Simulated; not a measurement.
Related cells compared by their work function (top / bottom face where they differ).

Cell A: a slab of composition Ti20HN20, 41 atoms, square cell of 6.00 Å (36.0 Å²), symmetry P4mm within 0.02 Å, 10.4 Å thick under 16 Å of vacuum, in-plane vectors held at the given values, so it may be strained; planes from bottom to top: Ti4N4 × 5 | H; a model cell; partly filled levels (a metallic host or states in the gap) with PBE; spin state with PBE: no moments, k-point mesh 4×4×1.
```
CELL_PARAMETERS angstrom
      5.99627     0.00000     0.00000
      0.00000     5.99627     0.00000
      0.00000     0.00000    26.14170
ATOMIC_POSITIONS crystal
  Ti 0.00000 0.00000 0.30998
  N  0.24977 0.24977 0.30339
  Ti 0.00000 0.50000 0.31030
  N  0.24977 0.75023 0.30339
  Ti 0.50000 0.00000 0.31030
  N  0.75023 0.24977 0.30339
  Ti 0.50000 0.50000 0.31025
  N  0.75023 0.75023 0.30339
  Ti 0.25137 0.25137 0.38705
  N  0.50000 0.50000 0.38676
  Ti 0.25137 0.74863 0.38705
  N  0.50000 0.00000 0.38682
  Ti 0.74863 0.25137 0.38705
  N  0.00000 0.50000 0.38682
  Ti 0.74863 0.74863 0.38705
  N  0.00000 0.00000 0.38580
  Ti 0.00000 0.00000 0.46714
  N  0.25019 0.25019 0.46800
  Ti 0.00000 0.50000 0.46769
  N  0.25019 0.74981 0.46800
  Ti 0.50000 0.00000 0.46769
  N  0.74981 0.25019 0.46800
  Ti 0.50000 0.50000 0.46736
  N  0.74981 0.74981 0.46800
  Ti 0.24426 0.24426 0.54910
  N  0.50000 0.50000 0.54967
  Ti 0.24426 0.75574 0.54910
  N  0.50000 0.00000 0.54942
  Ti 0.75574 0.24426 0.54910
  N  0.00000 0.50000 0.54942
  Ti 0.75574 0.75574 0.54910
  N  0.00000 0.00000 0.54893
  Ti 0.00000 0.00000 0.63426
  N  0.25224 0.25224 0.63117
  Ti 0.00000 0.50000 0.62634
  N  0.25224 0.74776 0.63117
  Ti 0.50000 0.00000 0.62634
  N  0.74776 0.25224 0.63117
  Ti 0.50000 0.50000 0.62520
  N  0.74776 0.74776 0.63117
  H  0.00000 0.00000 0.70131
```

Cell B: a slab of composition Ti20H4N20, 44 atoms, square cell of 6.00 Å (36.0 Å²), symmetry P4mm within 0.02 Å, 10.4 Å thick under 16 Å of vacuum, in-plane vectors held at the given values, so it may be strained; planes from bottom to top: Ti4N4 × 5 | H4; a model cell; partly filled levels (a metallic host or states in the gap) with PBE; spin state with PBE: run without spin, k-point mesh 4×4×1.
```
CELL_PARAMETERS angstrom
      5.99627     0.00000     0.00000
      0.00000     5.99627     0.00000
      0.00000     0.00000    26.14170
ATOMIC_POSITIONS crystal
  Ti 0.00000 0.00000 0.30826
  N  0.25000 0.25000 0.30191
  Ti 0.00000 0.50000 0.30826
  N  0.25000 0.75000 0.30191
  Ti 0.50000 0.00000 0.30826
  N  0.75000 0.25000 0.30191
  Ti 0.50000 0.50000 0.30826
  N  0.75000 0.75000 0.30191
  Ti 0.25000 0.25000 0.38538
  N  0.50000 0.50000 0.38463
  Ti 0.25000 0.75000 0.38538
  N  0.50000 0.00000 0.38463
  Ti 0.75000 0.25000 0.38538
  N  0.00000 0.50000 0.38463
  Ti 0.75000 0.75000 0.38538
  N  0.00000 0.00000 0.38463
  Ti 0.00000 0.00000 0.46632
  N  0.25000 0.25000 0.46667
  Ti 0.00000 0.50000 0.46632
  N  0.25000 0.75000 0.46667
  Ti 0.50000 0.00000 0.46632
  N  0.75000 0.25000 0.46667
  Ti 0.50000 0.50000 0.46632
  N  0.75000 0.75000 0.46667
  Ti 0.25000 0.25000 0.54905
  N  0.50000 0.50000 0.54776
  Ti 0.25000 0.75000 0.54905
  N  0.50000 0.00000 0.54776
  Ti 0.75000 0.25000 0.54905
  N  0.00000 0.50000 0.54776
  Ti 0.75000 0.75000 0.54905
  N  0.00000 0.00000 0.54776
  Ti 0.00000 0.00000 0.63542
  N  0.25000 0.25000 0.63035
  Ti 0.00000 0.50000 0.63542
  N  0.25000 0.75000 0.63035
  Ti 0.50000 0.00000 0.63542
  N  0.75000 0.25000 0.63035
  Ti 0.50000 0.50000 0.63542
  N  0.75000 0.75000 0.63035
  H  0.00000 0.00000 0.70040
  H  0.00000 0.50000 0.70040
  H  0.50000 0.00000 0.70040
  H  0.50000 0.50000 0.70040
```

Plane-wave PAW calculations with the program, its default PAW set, cutoff 500 eV. The structures are at rest with PBE, within the held lattices; other levels are single points on them. Neutral cells; Fermi-Dirac smearing of at most 0.05 eV in the solids, energies taken to zero width. The lattices are those relaxed with PBE or held as stated, so at other levels the solids can be strained. Larger cells are relaxed from a start prepared with the learned potential CHGNet, on a coarser mesh till forces fall under 0.03 eV/Å, which some starts already meet. Cells are local rest points, mostly with their start's symmetry. No correction for cell size. A dispersion term ran beside these levels; it doesn't touch the electrons. Vacuum level less Fermi level; the slabs are metallic.

Problem. Predict the work function (top / bottom face where they differ) (eV) of each cell with r2SCAN.

Solution. 
```
cell       r2SCAN
----  -----------
A     4.49 / 2.80
B     7.24 / 2.75
```

With r2SCAN the top face's value of B exceeds that of A by 2.75 eV.
